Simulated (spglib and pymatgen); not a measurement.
Space group C2/c (No. 15); a = 12.827 Å, b = 12.874 Å, c = 17.840 Å, α = γ = 90.00°, β = 100.61°

| atom | site | symmetry | x | y | z |
|---|---|---|---|---|---|
| In | 4e | 2 | 0.0000 | 0.0392 | 0.2500 |
| In | 8f | 1 | 0.1388 | 0.3948 | 0.2511 |
| In | 4e | 2 | 0.0000 | 0.2444 | 0.7500 |
| In | 8f | 1 | 0.1754 | 0.6191 | 0.0273 |
| Sn | 8f | 1 | 0.2028 | 0.1433 | 0.0859 |
| I | 8f | 1 | 0.0262 | 0.2225 | 0.3866 |
| I | 8f | 1 | 0.2560 | 0.1482 | 0.2615 |
| I | 8f | 1 | 0.1466 | 0.0893 | 0.6053 |
| I | 8f | 1 | 0.2923 | 0.3856 | 0.1036 |
| I | 8f | 1 | 0.4457 | 0.0694 | 0.1029 |

Q: How many optical modes are there at Γ, of which symmetry, and which show in IR and Raman spectra?

A: Point group 2/m, 36 atoms in the primitive cell, 108 modes. Γ = 26Ag + 28Bg + 26Au + 28Bu. Acoustic: Au + 2Bu. IR active: 25Au + 26Bu. Raman active: 26Ag + 28Bg. Silent: none. (Labels as in phonopy's character tables, standard setting.)

The structure is the DFT-relaxed one (GGA, GGA+U or r2SCAN) of Materials Project entry mp-28871. Analysis: spglib and pymatgen, 0.01 Å.
